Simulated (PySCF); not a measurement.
Gas-phase reaction: CH2NH → N + C + 3 H

Energies from PySCF, thermal terms from the rigid-rotor harmonic-oscillator model, ideal gas at 1 bar. † marks an energy on the PBE0/def2-TZVP geometry and frequencies. MP2 and CCSD(T) freeze the core. Open shells (unrestricted): N (multiplicity 4), C (multiplicity 3), H (multiplicity 2); the rest are closed-shell singlets. Spin-orbit splitting is ignored; it lowers the true energy and changes the entropy of C. CH2NH: computed as isolated molecules; such fragments, hydroxides, amides, oligomers or adducts are transient or little studied in the gas. MP2 isn't extrapolated to the basis-set limit. CCSD(T) isn't extrapolated to the basis-set limit.

CCSD(T)/def2-SVP† gives ΔH°(298 K) = 1646 kJ.

Problem. What do MP2/def2-TZVPP†, PBE0/def2-QZVP†, MP2/def2-SVP† give?

Solution. MP2/def2-TZVPP†: 1716 kJ; PBE0/def2-QZVP†: 1753 kJ; MP2/def2-SVP†: 1652 kJ. For scale, ΔH°(298 K) is 1646 kJ at this level, 1756 kJ at ωB97M-V/def2-TZVP†, and runs from 1135 to 2430 kJ over the 20 levels computed.
